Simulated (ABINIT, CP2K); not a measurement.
A CP2K input for a self-consistent single point of InAs (P1, 2 atoms in the cell) (DFT PBE, GPW, DZVP-MOLOPT-SR-GTH basis, GTH-PBE potentials (GTH_POTENTIALS)):

```
&GLOBAL
  PROJECT inas
  RUN_TYPE ENERGY_FORCE
  PRINT_LEVEL MEDIUM
&END GLOBAL
&FORCE_EVAL
  METHOD Quickstep
  STRESS_TENSOR ANALYTICAL
  &DFT
    BASIS_SET_FILE_NAME BASIS_MOLOPT
    POTENTIAL_FILE_NAME GTH_POTENTIALS
    &QS
      METHOD GPW
      EPS_DEFAULT 1E-10
    &END QS
    &MGRID
      CUTOFF 500
      REL_CUTOFF 40
      NGRIDS 5
    &END MGRID
    &SCF
      SCF_GUESS ATOMIC
      EPS_SCF 1E-7
      MAX_SCF 100
      ADDED_MOS 4
      &DIAGONALIZATION
        ALGORITHM STANDARD
      &END DIAGONALIZATION
      &MIXING
        METHOD BROYDEN_MIXING
        ALPHA 0.3
        NBUFFER 12
        BETA 1
      &END MIXING
      &SMEAR ON
        METHOD GAUSSIAN
        SIGMA [eV] 0.1
      &END SMEAR
    &END SCF
    &KPOINTS
      SCHEME MONKHORST-PACK 6 6 6
      GAMMA_CENTERED T
    &END KPOINTS
    &XC
      &XC_FUNCTIONAL PBE
      &END XC_FUNCTIONAL
    &END XC
    &PRINT
      &MO
        EIGENVALUES T
        OCCUPATION_NUMBERS T
        NDIGITS 8
        FILENAME mo
        &EACH
          QS_SCF 0
        &END EACH
        ADD_LAST NUMERIC
      &END MO
      &MULLIKEN ON
      &END MULLIKEN
    &END PRINT
  &END DFT
  &SUBSYS
    &CELL
      A 4.31838600 0.00000000 0.00000000
      B 2.15919300 3.73983200 0.00000000
      C 2.15919300 1.24661100 3.52594700
      PERIODIC XYZ
    &END CELL
    &COORD
      SCALED
      In       0.75187900     0.75550300     0.74799900
      As      -0.00187900    -0.00550300     0.00200100
    &END COORD
    &KIND In
      BASIS_SET DZVP-MOLOPT-SR-GTH
      POTENTIAL GTH-PBE-q13
    &END KIND
    &KIND As
      BASIS_SET DZVP-MOLOPT-SR-GTH
      POTENTIAL GTH-PBE-q5
    &END KIND
  &END SUBSYS
  &PRINT
    &FORCES ON
    &END FORCES
    &STRESS_TENSOR ON
    &END STRESS_TENSOR
  &END PRINT
&END FORCE_EVAL
```

**Question.** Translate this input to ABINIT.

**Answer.** This is the input that was run; spellings and numerical settings could be chosen otherwise.

```
# InAs, PseudoDojo nc-sr-05 PBE standard
pp_dirpath "./"
pseudos "In.upf, As.upf"
acell 8.1605667753 8.1605667753 8.1605667753
rprim
         0.0000000000    0.7071067812    0.7071067812
         0.7071067812    0.0000000000    0.7071067812
         0.7071067812    0.7071067812    0.0000000000
natom 2
ntypat 2
znucl 49 33
typat 1 2
xcart
         8.6757960708    8.6548841698    8.6981851922
         5.7501841920    5.7710960929   11.4981871757
ecut 1143 eV
occopt 7
tsmear 0.1 eV
nband 19
kptopt 1
ngkpt 6 6 6
nshiftk 1
shiftk 0 0 0
nstep 80
tolvrs 1.0e-10
prtwf 0
prtden 0
```

Basis, cutoffs, solver keys and any potentials are the target program's own. This input uses DFT, PBE, plane waves, norm-conserving pseudopotentials (PseudoDojo nc-sr-05 PBE standard).

The starting cell comes from a database of computed structures (which also holds hypothetical and non-ambient phases and stackings), without a prior relaxation at this level. Its atoms were displaced at random from the sites of space group no. 216.
